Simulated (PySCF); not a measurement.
Gas-phase reaction: 4 HF + 4 GeH2 ⇌ GeF4 + 3 GeH4

Energies from PySCF, thermal terms from the rigid-rotor harmonic-oscillator model, ideal gas at 1 bar. † marks an energy on the PBE0/def2-TZVP geometry and frequencies; other levels use their own. MP2 and CCSD(T) freeze the core. 6-31G* has spherical d functions here. All species are closed-shell singlets. B3LYP is the form with VWN-RPA correlation. Ge: all electrons, no relativistic terms. GeH2: computed as isolated molecules; such fragments, hydroxides, amides, oligomers or adducts are transient or little studied in the gas. MP2 isn't extrapolated to the basis-set limit. CCSD(T) isn't extrapolated to the basis-set limit.

| level | ΔH°(298 K), kJ |
|---|---|
| B3LYP/6-31G* | -974 |
| CCSD(T)/def2-TZVPP† | -919 |
| HF/6-31G* | -953 |
| M06-2X/def2-TZVP† | … |
| MP2/def2-SVP† | … |
| PBE0/def2-SVP† | … |

Problem. Fill in the missing entries.

Solution. 
- M06-2X/def2-TZVP†, ΔH°(298 K), kJ: -940
- MP2/def2-SVP†, ΔH°(298 K), kJ: -1004
- PBE0/def2-SVP†, ΔH°(298 K), kJ: -965
